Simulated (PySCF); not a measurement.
Gas-phase reaction: 3 CH₃GeH₃ + 6 GeH₂ = C₃H₆ (cyclic) + 3 Ge₃H₈

Computed with PySCF and rigid-rotor harmonic-oscillator thermochemistry at 1 bar. † marks an energy on the PBE0/def2-TZVP geometry and frequencies; other levels use their own. MP2 and CCSD(T) freeze the core. 6-31G* has spherical d functions here. All species are closed-shell singlets. B3LYP is the form with VWN-RPA correlation. Ge: all electrons, no relativistic terms. GeH₂: computed as isolated molecules; such fragments, hydroxides, amides, oligomers or adducts are transient or little studied in the gas. MP2 isn't extrapolated to the basis-set limit; its ΔH°(298 K) is -1030.7 kJ in def2-SVP and -1073.0 kJ in def2-TZVPP. CCSD(T) isn't extrapolated to the basis-set limit. The harmonic model lacks anharmonicity and excited electronic states, which grow with temperature; levels with a mode under 35 cm⁻¹ are left out. Internal rotation in CH₃GeH₃, Ge₃H₈ is treated as a harmonic vibration of one conformer, which makes the entropy rough.

```tsv
level	ΔE electronic, kJ	ΔH°(298 K), kJ	ΔS°(298 K), J/K	ΔG°(1200 K), kJ
B3LYP/6-31G*	-863	-820	-727	14
CCSD(T)/def2-SVP†	-972	-926	-733	-84
M06-2X/def2-TZVP†	-949	-903	-733	-61
MP2/def2-SVP†	-1076	-1031	-733	-188
MP2/def2-TZVPP†	-1119	-1073	-733	-231
PBE0/def2-QZVP†	-1040	-995	-733	-152
PBE0/def2-TZVP	-1046	-1001	-733	-158
r2SCAN/def2-TZVP†	-1093	-1047	-733	-204
ωB97M-V/def2-TZVP†	-958	-912	-733	-70
ωB97X-V/def2-TZVP†	-1038	-992	-733	-150
```
ΔH° is lowest at MP2/def2-TZVPP† and highest at B3LYP/6-31G*. No reference value is set beside these.
